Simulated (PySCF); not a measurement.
Ligand exchange on a metal centre used in film growth or etching (Cd N(CH3)2-Br). Gas-phase values, no solvent. One relaxed conformer stands for each flexible species; it need not be the lowest.

Calculation: PySCF with B3LYP-D3(BJ)/def2-TZVP // TPSS-D3(BJ)/def2-SVP. B3LYP has the VWN-RPA correlation part, as in Gaussian. 

| species | HOMO (eV) | HOMO–LUMO gap (eV) | mean distance from the central atom to its bonded neighbours (Å) | charge on the central atom (Mulliken) (e) |
|---|---|---|---|---|
| 0 of 2 N(CH3)2 replaced by Br ([Cd(N(CH3)2)2]) | -5.37 | 4.40 | 2.014 | 0.60 |
| 1 of 2 N(CH3)2 replaced by Br | (withheld) | 4.05 | 2.230 | 0.66 |
| 2 of 2 N(CH3)2 replaced by Br ([Cd(Br)2]) | -8.13 | (withheld) | (withheld) | 0.71 |

Q: Fill in the missing entries.

A: 
- 1 of 2 N(CH3)2 replaced by Br, HOMO (eV): -5.89
- 2 of 2 N(CH3)2 replaced by Br ([Cd(Br)2]), HOMO–LUMO gap (eV): 5.42
- 2 of 2 N(CH3)2 replaced by Br ([Cd(Br)2]), mean distance from the central atom to its bonded neighbours (Å): 2.419
